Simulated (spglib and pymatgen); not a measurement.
Yb₃Ag₂ structure problem

A powder of Yb3Ag2 is tetragonal.

Simulated powder pattern, Cu Kα1, λ = 1.54056 Å (kinematic, ideal powder, no thermal factors, no anomalous dispersion; the 18 strongest lines at most, above 1 %, up to 2θ = 90°):

```json
[
 {"2θ (°)": "24.22", "I/Imax (%)": "5.4"},
 {"2θ (°)": "26.34", "I/Imax (%)": "12"},
 {"2θ (°)": "30.58", "I/Imax (%)": "32"},
 {"2θ (°)": "30.78", "I/Imax (%)": "9.4"},
 {"2θ (°)": "32.51", "I/Imax (%)": "100"},
 {"2θ (°)": "34.52", "I/Imax (%)": "52"},
 {"2θ (°)": "43.49", "I/Imax (%)": "17"},
 {"2θ (°)": "45.38", "I/Imax (%)": "6.3"},
 {"2θ (°)": "45.52", "I/Imax (%)": "5.4"},
 {"2θ (°)": "49.62", "I/Imax (%)": "6.7"},
 {"2θ (°)": "50.80", "I/Imax (%)": "10"},
 {"2θ (°)": "52.09", "I/Imax (%)": "12"},
 {"2θ (°)": "56.68", "I/Imax (%)": "25"},
 {"2θ (°)": "61.74", "I/Imax (%)": "9.8"},
 {"2θ (°)": "65.12", "I/Imax (%)": "16"},
 {"2θ (°)": "72.89", "I/Imax (%)": "9.6"},
 {"2θ (°)": "80.68", "I/Imax (%)": "5.4"},
 {"2θ (°)": "84.75", "I/Imax (%)": "5.7"}
]
```

**Question.** Assign Miller indices and find the cell.

**Answer.** Centring P, a = b = 8.2091 Å, c = 4.1579 Å, α = β = γ = 90.00°. Lines: 24.22° (210), 26.34° (111), 30.58° (201), 30.78° (220), 32.51° (211), 34.52° (310), 43.49° (002), 45.38° (321), 45.52° (410), 49.62° (420), 50.80° (411), 52.09° (331), 56.68° (312), 61.74° (511), 65.12° (521), 72.89° (213), 80.68° (442), 84.75° (602). The structure behind the pattern has space group P4/mbm (No. 127); the lines alone need not fix it.

The structure is the DFT-relaxed one (GGA, GGA+U or r2SCAN) of Materials Project entry mp-571608. (spglib and pymatgen; tolerance 0.01 Å.)
